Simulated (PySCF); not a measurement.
System: C2H5Br2Si, charge -1, multiplicity 1. It need not be the lowest isomer of its formula. Whether it binds its extra electron was not tested at this geometry. 
Coordinates optimised at B3LYP-D3(BJ)/def2-TZVP (unnamed code):
```
Si
C 1 1.7292
H 2 1.0849 1 120.67
H 2 1.0891 3 114.12 1 147.61
C 1 1.8798 2 117.84 3 -165.04
H 5 1.0894 1 111.31 2 -176.02
H 5 1.0912 6 109.73 1 121.81
H 5 1.0933 6 108.42 7 118.66
Br 1 2.3116 2 111.60 3 -42.12
Br 1 2.4606 2 122.90 3 74.35
```
Charge -1, spin multiplicity 1.

Dispersion corrections to the total energy (kcal/mol) from the dftd3 and dftd4 libraries through PySCF: D3(BJ) without and D4 with the three-body term, each with the damping fitted for the functional named.

| functional | D3(BJ) | D4 |
|---|---|---|
| BHLYP | [?] | -10.74 |
| PBE0 | -6.55 | -6.65 |
| B2GP-PLYP | -6.98 | -3.39 |
| CAM-B3LYP | -6.66 | -6.93 |
| BP86 | -13.13 | [?] |
| HSE06 | [?] | -6.30 |
| TPSSh | -8.80 | -9.43 |

**Question.** Complete the blanks.

**Answer.** 
- BHLYP, D3(BJ): -11.22
- BP86, D4: -10.98
- HSE06, D3(BJ): -5.67
